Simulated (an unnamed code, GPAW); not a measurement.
# One structure in several programs: Ge₂W (P1, 3 atoms in the cell)

Self-consistent single point.

```xyz
3
Lattice="-1.6623 1.6623 4.0888 1.6623 -1.6623 4.0888 1.6623 1.6623 -4.0888" Properties=species:S:1:pos:R:3 pbc="T T T"
Ge     0.0453     0.1220     2.7161
Ge     0.0402    -0.1107     5.4159
W     -0.0856    -0.0113     0.0456
```

Shared settings, as the unnamed code writes them: kpoints.mp_grid.grid = 4 4 5; scf.occupations.method = gaussian; scf.occupations.width = 0.05 eV. Potentials and cutoffs stand in the table.

| code | model | pressure (GPa) | largest force (eV/Å) | cutoff |
|---|---|---|---|---|
| GPAW | LDA (Perdew-Wang 92), GPAW PAW datasets LDA (gpaw-data 1.0.1) | -3.50 | 1.438 | 600 eV |
| unnamed code | LDA (PW92), PAW files made with PBE | -3.47 | 1.417 | 420 eV |

Size of the force on each atom (eV/Å): Sizes of forces hide their directions.

| code | Ge1 | Ge2 | W3 |
|---|---|---|---|
| GPAW | 1.438 | 1.397 | 1.149 |
| unnamed code | 1.417 | 1.380 | 1.154 |

On the unnamed code's run: spin-orbit coupling is off. Spin polarisation is off.

The spread over the programs that give each value: pressure within 0.03 GPa; largest force within 0.021 eV/Å.

The unnamed code's pressure is given at a fixed set of plane waves, as the other plane-wave codes print theirs; with its correction for the finite basis it is -3.40 GPa.

On the base mesh (6 6 7) the same programs gave: the unnamed code pressure -3.33 GPa; GPAW pressure -3.34 GPa.

The starting cell comes from a database of computed structures (which also holds hypothetical and non-ambient phases and stackings), without a prior relaxation at this level. Its atoms were displaced at random from the sites of space group no. 139.

Left out of this page: CP2K (on another mesh); Elk (not drawn, or without a comparable value).

Keys are those of the unnamed code.
